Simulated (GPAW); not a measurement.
GPAW is run on a (001) slab of MgH2 (cut from a parent of space group no. 225; 12 atoms in the cell), and the run fails. The aim is a self-consistent single point with DFT PBEsol, plane waves, GPAW PAW datasets PBEsol (made by gpaw-setup).

Cell that was meant: a = 3.4089 Å, b = 4.8209 Å, c = 18.4367 Å, α = 90.00°, β = 90.00°, γ = 135.00°.

Part of the input:

```python
from ase import Atoms
from gpaw import GPAW, PW, FermiDirac

atoms = Atoms(['H', 'H', 'H', 'H', 'H', 'H', 'H', 'H', 'Mg', 'Mg', 'Mg', 'Mg'],
              cell=[[3.408925, 0.000000, 0.000000],
[...]
                         [1.704462, 1.704462, 6.205203],
                         [0.000000, 0.000000, 13.436704],
                         [1.704462, 1.704462, 11.026197]],
              pbc=(True, True, False))

calc = GPAW(mode=PW(500),
            xc='PBEsol',
            kpts={'size': (9, 9, 4), 'gamma': True},
            occupations=FermiDirac(0.136),
            nbands=-16,
            convergence={'forces': 0.001},
[...]
forces = atoms.get_forces()
print('Forces (eV/Ang):')
print(forces.round(5))
```

Output, abridged:

```
Input parameters:
  convergence: {forces: 0.001}
  kpts: {gamma: True,
         size: (9, 9, 4)}
  maxiter: 100
  mode: {ecut: 500.0,
         name: pw}
  nbands: -16
  occupations: {fixmagmom: False,
                name: fermi-dirac,
                width: 0.136}
  symmetry: {symmorphic: False,
             tolerance: 0.0005}
  xc: PBEsol

species:
  H:
    name: Hydrogen
    Z: 1.0
    valence: 1
    core: 0
    charge: 0.0
    file: H.PBEsol.gz

    # Using partial waves for H as LCAO basis

  Mg:
    name: Magnesium
    Z: 12.0
    valence: 10
    core: 2
    charge: 0.0
    file: Mg.PBEsol.gz

    # Using partial waves for Mg as LCAO basis

Reference energy: -21848.696628  # eV

Spin-paired calculation

site-packages/gpaw/utilities/gpts.py:44: UserWarning: Initial realspace grid (18,25,96) inconsistent with symmetries.
site-packages/gpaw/utilities/gpts.py:71: UserWarning: Using symmetrized grid: (25,25,96).

  warnings.warn('Using symmetrized grid: ({},{},{}).\n'.format(*N_c))
Convergence criteria:
 Maximum [total energy] change in last 3 cyles: 0.0005 eV / valence electron
 Maximum integral of absolute [dens]ity change: 0.0001 electrons / valence electron
 Maximum integral of absolute [eigenst]ate change: 4e-08 eV^2 / valence electron
 Maximum change in the atomic [forces] across last 2 cycles: 0.001 eV/Ang OR
Maximum error relative to the maximum force is below inf
 Maximum number of scf [iter]ations: 100

Traceback (most recent call last):
   [... frames left out ...]
ValueError: K-points can only be used with PBCs!
```

Task: Read the log: what does the program object to, and what is the fix?

Result: The fault is k-points along the vacuum direction; here the program stops on it instead of giving results. To fix it, use one k-point across the vacuum. The program stopped before any SCF iteration.

The sound input it was made from differs as follows (other fixes are possible):
```diff
+from ase.units import GPa
-              pbc=(True, True, False))
+              pbc=True)
-            kpts={'size': (9, 9, 4), 'gamma': True},
+            kpts=(9, 9, 1),
+stress = atoms.get_stress()
+print('Stress (GPa, Voigt):', (stress / GPa).round(4))
```

With that input, the run converged in 24 iterations: free energy E − TS (from the program's reference atoms) -33.0061 eV; Fermi level (on the code's own zero) -0.73 eV; pressure averaged over the cell with its vacuum -3.01 GPa; largest force (vector length) 0.991 eV/Å (DFT PBEsol, plane waves, GPAW PAW datasets PBEsol (made by gpaw-setup)).

On the sound input: the starting cell was generated: these elements placed on a structure prototype, without a prior relaxation; it need not be a known phase or ordering of this composition. The slab is cut from that crystal, and its faces are unrelaxed. The two faces of this cut differ, and no dipole correction was used.
